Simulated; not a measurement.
# Decaying states in the gap of Y2TeSO, part 3 of 3

A new crystal, Y2TeSO: structure, gap and complex bands. It is built by putting Te for part of the O in the Y2SO2 structure of space group P-3m1, with the volume rescaled by atomic radii. The parent structure comes from the Materials Project.

r2SCAN DFT, plane waves, PAW files (the session's first sound run).

So far, gap on path (eV): step 3 (the bulk crystal and its band edges) 0.686.

The structure was built from a prototype and need not be the compound's stable phase.

## (6) Decaying states in the gap, plane (101), k-mesh 8×8×8 (continued)

K parallel (-0.5, 0); values up to 1.5 1/Å, a degenerate pair printed once or twice; energies at which all values exceed this have no row. Table of Im kz of the slowest decaying states by energy, zero at the highest filled level on the SCF mesh:

```
energy (eV)  decay 1 (Å⁻¹)  decay 2 (Å⁻¹)  decay 3 (Å⁻¹)  decay 4 (Å⁻¹)
     -1.000          0.308          0.320          0.396          0.524
     -0.800          0.323          0.392          0.553          0.585
     -0.600          0.333          0.383          0.575          0.586
     -0.400          0.341          0.369          0.564          0.606
     -0.200          0.346          0.349          0.552          0.606
      0.000         0.0028        0.00409          0.322          0.349
      0.200          0.101          0.167          0.284          0.349
      0.400          0.135          0.217          0.230          0.348
      0.600          0.133          0.155          0.243          0.344
      0.800          0.165          0.257          0.338          0.476
      1.000          0.163          0.261          0.331          0.457
      1.200          0.147          0.257          0.327          0.437
      1.400         0.0941          0.246          0.336          0.418
      1.600          0.226          0.365          0.403          0.430
```

K parallel (-0.5, 0). Table of Re kz of states that move upwards by energy, zero at the highest filled level on the SCF mesh:

```
energy (eV)  channel 1 (Å⁻¹)  channel 2 (Å⁻¹)
      -1.00           -0.165                -
      -0.85           -0.631           -0.133
      -0.75           -0.467           -0.112
      -0.60           -0.324          -0.0803
      -0.50           -0.253          -0.0581
      -0.35           -0.161          -0.0225
      -0.25           -0.102          0.00381
      -0.10         -0.00592           0.0527
       0.00                -                -
       0.15                -                -
       0.25                -                -
       0.40                -                -
       0.50                -                -
       0.65                -                -
       0.75           -0.744                -
       0.90           -0.631                -
       1.00           -0.569                -
       1.15           -0.477                -
       1.25           -0.412                -
       1.40           -0.312                -
       1.50           -0.245            0.181
       1.65                -                -
```

At the listed wavevectors the last open channel is at -0.05 eV and the next at +0.70 eV on the grid. At +0.35 eV, the grid energy nearest the filling level (the middle of the gap on the SCF mesh), the slowest state at the listed wavevectors decays with κ = 0.129 Å⁻¹, its amplitude falling by e over 7.8 Å; the first such run, plane (100), gave 0.118 Å⁻¹.

## (7) Band edges at another level, cutoff 1380 eV

This step: r2SCAN DFT, plane waves, JTH PAW files.

The edges again with JTH files, at the same atoms. Against that run the cutoff is 1380 eV against 500.

The input, input.yaml:

```yaml
crystal:
  lattice:
    - [3.9120743102, 0.0, 0.0]
    - [-1.9560371551, 3.3879557341, 0.0]
    - [0.0, 0.0, 8.7471809865]
  atoms:
    - { symbol: "Y", position: [0.6666666667, 0.3333333333, 0.7465863408] }
    - { symbol: "Y", position: [0.3333333333, 0.6666666667, 0.1642219583] }
    - { symbol: S, position: [0.0, 0.0, -0.0150220251] }
    - { symbol: O, position: [0.3333333333, 0.6666666667, 0.7205895217] }
    - { symbol: Te, position: [0.6666666667, 0.3333333333, 0.3836242044] }
kpoints:
  mp_grid: { grid: [8, 8, 4] }
  band_path: { path: [VBM, CBM], npoints: 30 }
scf:
  occupations: { method: fixed }
hamiltonian:
  xc: r2scan
  pseudopotentials: { kind: paw, source: jth }
output:
  eigenvalues: true
```

Launch:

```bash
> dft run input.yaml --threads 2 --pin off --max-ram 4096MiB --backend cpu --events-out ev --progress --plain --runs-dir out
```

Elapsed: 75 s, on 2 threads of Intel Xeon Platinum 8488C (Sapphire Rapids), shared host; peak memory 1.6 GiB.

Numbers from this step:

| Quantity | Value |
| --- | --- |
| free energy | -14144.6841 eV |
| Fermi energy | 8.694 eV |
| gap on the k-mesh | 0.6715 eV |
| gap on path | 0.6715 eV, by band count; negative where bands overlap |
| direct gap on path | 1.464 eV |

The electronic bands at the labelled points (eV, zero at the Fermi level (highest filled level under fixed occupations); v1 is the highest filled band, c1 the lowest empty one):

```
  point     v4     v3     v2     v1    c1    c2    c3    c4
    VBM  -3.01  -2.39   0.00   0.00  1.46  2.20  2.20  3.04
halfway  -3.05  -2.28  -1.89  -0.65  1.31  2.49  3.10  3.32
    CBM  -3.28  -2.73  -2.44  -0.90  0.67  2.85  3.09  3.63
```

The searched edges give 0.672 eV, as on the mesh.

For the gap on path, step 3 gave 0.686 eV; this run, with r2SCAN JTH and cutoff 1380 eV, gives 0.672 eV.

## (8) Complex bands at another level

This step: r2SCAN DFT, plane waves, JTH PAW files; complex bands by layer matching along the plane's normal.

The complex bands at that level, over its own gap, at (0, 0) and (-0.5, 0).

The input, input.yaml:

```yaml
crystal:
  lattice:
    - [3.91207431, 0.0, 0.0]
    - [0.0, 8.747180986, 0.0]
    - [1.956037155, 0.0, 3.387955734]
  atoms:
    - { symbol: "Y", position: [0.6666666667, 0.7465863408, 0.6666666667] }
    - { symbol: "Y", position: [0.3333333333, 0.1642219583, 0.3333333333] }
    - { symbol: S, position: [0.0, 0.9849779749, 0.0] }
    - { symbol: O, position: [0.3333333333, 0.7205895217, 0.3333333333] }
    - { symbol: Te, position: [0.6666666667, 0.3836242044, 0.6666666667] }
kpoints:
  mp_grid: { grid: [8, 4, 8] }
scf:
  occupations: { method: fixed }
hamiltonian:
  xc: r2scan
  pseudopotentials: { kind: paw, source: jth }
output:
  eigenvalues: true
  transmission:
    leads: [[0, 0]]
    kpoints: [[0.0, 0.0], [-0.5, 0.0]]
    e_range: [-1.0, 1.67]
    de: 0.05
```

The job ended after 0.3 s (2 threads; peak memory 0.25 GiB).

The run ended with an error.

The program's message: “Error: memory limit exceeded: the `transmission` phase of `transmission` needs 6.15 GiB against the run's memory maximum of 4.00 GiB; largest carriers: transmission 5.14 GiB, source scf tables 0.70 Gi …”

## (9) Summary of results

- band gap: 0.686 eV
- least decay constant at mid-gap, normal to (100): 0.118 Å⁻¹
- least decay constant at mid-gap, normal to (101): 0.129 Å⁻¹
- least decay constant on a mesh, normal to (100): 0.116 Å⁻¹

In words: With r2SCAN, the slowest decay at the wavevectors tried is κ = 0.118 Å⁻¹, normal to (100). Through such a film the transmission near mid-gap falls as exp(−2κd), a factor of ten every 9.8 Å. The directions tried decay at nearly the same rate. A free electron under a barrier of half the gap would need a mass of 0.15 mₑ to decay at this rate. The slowest decay isn't at the zone centre. The compound is made up by substitution; its stability against other phases and against distortions of the cell's symmetry was not tested. r2SCAN still narrows gaps, if less than LDA and GGA do, while spin-orbit coupling, left out here, narrows them in compounds of heavy elements, so the error in κ can go either way.

[Logs are printed without paths, hosts, clocks, repeated set-up lines and the standing remarks that a program may print on its own settings, such as how far it seeks lower states.]

[Hosts, paths, dates, database ids (printed as entryN), source tags and the programs' standing remarks are cut or masked in the printed files.]

[New means built here by substitution; the compound itself may be known and measured.]
